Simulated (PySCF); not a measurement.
Gas-phase reaction: AlH + 3 AlCl₃.NH₃ ⇌ 3 AlCl₂NH₂ + AlCl₃ + 4 H

Computed with PySCF and rigid-rotor harmonic-oscillator thermochemistry at 1 bar. † marks an energy on the PBE0/def2-TZVP geometry and frequencies; other levels use their own. 6-31G* has spherical d functions here. Open shells (unrestricted): H (multiplicity 2); the rest are closed-shell singlets. B3LYP is the form with VWN-RPA correlation. Adducts (AlCl₃.NH₃) have no counterpoise correction, and HF, PBE, BLYP, B3LYP and PBE0 lack dispersion. AlCl₂NH₂: computed as isolated molecules; such fragments, hydroxides, amides, oligomers or adducts are transient or little studied in the gas.

r2SCAN/def2-TZVP† gives ΔH°(298 K) = 884 kJ.

Question: What do B3LYP/6-31G*, PBE0/def2-TZVP, ωB97X-V/def2-TZVP† give?

Answer: B3LYP/6-31G*: 967 kJ; PBE0/def2-TZVP: 888 kJ; ωB97X-V/def2-TZVP†: 915 kJ. For scale, ΔH°(298 K) is 884 kJ at this level, 927 kJ at ωB97M-V/def2-TZVP†, and runs from 708 to 1002 kJ over the 19 levels computed.
